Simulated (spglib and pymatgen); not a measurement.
**LiCrPO$_{4}$F structure problem**

Input:

```cif
data_Cr2F2Li2O8P2
_chemical_formula_sum 'Li2 Cr2 P2 O8 F2'
_space_group_name_H-M_alt 'P 1'
_space_group_IT_number 1
_cell_length_a 5.20331
_cell_length_b 5.35510
_cell_length_c 7.28400
_cell_angle_alpha 106.980
_cell_angle_beta 108.377
_cell_angle_gamma 98.109
loop_
_space_group_symop_operation_xyz
  'x, y, z'
loop_
_atom_site_label
_atom_site_type_symbol
_atom_site_fract_x
_atom_site_fract_y
_atom_site_fract_z
_atom_site_occupancy
Li1 Li 0.27182 0.61549 0.18954 1
Li2 Li 0.72818 0.38451 0.81046 1
Cr1 Cr 0.00000 0.00000 0.00000 1
Cr2 Cr 0.00000 0.00000 0.50000 1
P1 P 0.32225 0.64260 0.76128 1
P2 P 0.67775 0.35740 0.23872 1
O1 O 0.30728 0.34021 0.65735 1
O2 O 0.69272 0.65979 0.34265 1
O3 O 0.36916 0.24548 0.08268 1
O4 O 0.63084 0.75452 0.91732 1
O5 O 0.74574 0.21280 0.39416 1
O6 O 0.25426 0.78720 0.60584 1
O7 O 0.12275 0.66608 0.88596 1
O8 O 0.87725 0.33392 0.11404 1
F1 F 0.12596 0.93227 0.26317 1
F2 F 0.87404 0.06773 0.73683 1
```

Q: Determine the space group and list the independent atoms.

A: Triclinic, point group -1, Pearson symbol aP16; the primitive cell holds 16 atoms. Sites, in one of the equivalent choices of origin:

Space group P-1 (No. 2); a = 5.2033 Å, b = 5.3551 Å, c = 7.2840 Å, α = 106.98°, β = 108.38°, γ = 98.11°

```json
[
 {"atom": "Li", "site": "2i", "symmetry": "1", "x": "0.2718", "y": "0.6155", "z": "0.1895"},
 {"atom": "Cr", "site": "1a", "symmetry": "-1", "x": "0.0000", "y": "0.0000", "z": "0.0000"},
 {"atom": "Cr", "site": "1b", "symmetry": "-1", "x": "0.0000", "y": "0.0000", "z": "0.5000"},
 {"atom": "P", "site": "2i", "symmetry": "1", "x": "0.6778", "y": "0.3574", "z": "0.2387"},
 {"atom": "O", "site": "2i", "symmetry": "1", "x": "0.3073", "y": "0.3402", "z": "0.6573"},
 {"atom": "O", "site": "2i", "symmetry": "1", "x": "0.3692", "y": "0.2455", "z": "0.0827"},
 {"atom": "O", "site": "2i", "symmetry": "1", "x": "0.7457", "y": "0.2128", "z": "0.3942"},
 {"atom": "O", "site": "2i", "symmetry": "1", "x": "0.8773", "y": "0.3339", "z": "0.1140"},
 {"atom": "F", "site": "2i", "symmetry": "1", "x": "0.1260", "y": "0.9323", "z": "0.2632"}
]
```

Coordinates from mp-25448 of the Materials Project (computed, not measured). Worked out with spglib and pymatgen to 0.01 Å.
